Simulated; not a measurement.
**How far to go with the plane-wave cutoff: SrO (I4mm, 2 atoms in the cell)**

```xyz
2
Lattice="0.0000 2.5671 2.5671 2.5671 0.0000 2.5671 2.5671 2.5671 0.0000" Properties=species:S:1:pos:R:3 pbc="T T T"
Sr     0.0000     0.0000     0.0500
O      2.5671     2.5671     2.5671
```

Level of theory: PBEsol, PAW files made with PBE (plane waves).

Base settings: basis.ecutwfc = 420 eV; kpoints.mp_grid.grid = 8 8 8; hamiltonian.xc = pbesol; hamiltonian.pseudopotentials = {kind: paw} (the program's default PAW files); scf.occupations.method = fermi_dirac; scf.occupations.width = 0.05 eV.

The second cell is the first with its lattice scaled by 0.98.

The mesh stays at the base's, so the ladder's end is converged at best in this setting alone.

The first pressure column holds the program's estimate of the finite-basis (Pulay) stress, which hides part of the cutoff error; the other is without it.

Only quantities that move along the ladder and can be compared are tabulated.

The count of work is k-points × plane waves × bands × iterations; it is no time. 

The starting cell has typed, rounded lattice constants, without a prior relaxation at this level. Its lattice was rescaled by up to half a per cent. One atom was moved a little off its site on purpose.

| basis.ecutwfc | free energy less the last step's (meV/atom) | energy of the compressed cell less the first (meV/atom) | pressure (GPa) | pressure without the Pulay estimate (GPa) | largest difference of a force vector from the last step's (eV/Å) | count of work / last |
|---|---|---|---|---|---|---|
| 145 eV | 10507.26 | 31.67 | -11.15 | -222.84 | 0.145 | 0.070 |
| 170 eV | 6123.35 | -53.33 | -9.51 | -158.34 | 0.174 | 0.069 |
| 190 eV | 3751.62 | 54.61 | 0.90 | -112.64 | 0.129 | 0.065 |
| 210 eV | 2214.99 | 42.89 | 4.17 | -76.72 | 0.025 | 0.11 |
| 230 eV | 1265.07 | 43.25 | 1.72 | -50.43 | 0.032 | 0.12 |
| 250 eV | 712.52 | 23.19 | -0.36 | -32.53 | 0.042 | 0.13 |
| 295 eV | 191.93 | 15.85 | -0.93 | -11.77 | 0.008 | 0.14 |
| 335 eV | 54.74 | 13.86 | -0.73 | -4.55 | 0.005 | 0.19 |
| 380 eV | 11.16 | 14.95 | -0.57 | -1.60 | 0.002 | 0.22 |
| 420 eV | 2.20 | 15.08 | -0.56 | -0.80 | 0.000 | 0.26 |
| 460 eV | 0.58 | 15.10 | -0.57 | -0.60 | 0.000 | 0.31 |
| 505 eV | 0.41 | 15.09 | -0.57 | -0.57 | 0.000 | 0.37 |
| 565 eV | 0.33 | 15.08 | -0.57 | -0.58 | 0.000 | 0.42 |
| 630 eV | 0.24 | 15.08 | -0.57 | -0.57 | 0.000 | 0.51 |
| 735 eV | 0.20 | 15.07 | -0.57 | -0.57 | 0.000 | 0.60 |
| 840 eV | 0.10 | 15.07 | -0.57 | -0.58 | 0.000 | 0.77 |
| 1010 eV | 0.00 | 15.07 | -0.57 | -0.57 | 0.000 | 1.0 |

Coarsest basis.ecutwfc that holds the energy of the compressed cell less the first within 1 meV/atom of the last step, with all finer ones: 380 eV, at 0.22 of the last step's count of work; the step before is off by 1.2 meV/atom.

Coarsest basis.ecutwfc that holds the pressure without the Pulay estimate within 0.5 GPa of the last step, with all finer ones: 420 eV, at 0.26 of the last step's count of work; the step before is off by 1.0 GPa.

Coarsest basis.ecutwfc that holds the forces within 0.01 eV/Å of the last step, with all finer ones: 295 eV, at 0.14 of the last step's count of work; the step before is off by 0.042 eV/Å.

The energy difference between the two cells stays within 1 meV/atom of the last step's from 380 eV on, the total only from 460 eV on: much of the error is common to both cells and cancels.

Two neighbours can agree and both be off: 210 eV and 230 eV differ by 0.37 meV/atom in the energy of the compressed cell less the first, yet lie about 28 meV/atom from the last step.

At the lowest cutoff the pressure without the Pulay estimate lies 222 GPa under the last step's, the usual sign of Pulay stress in an incomplete plane-wave basis.

Keys are those of the program.
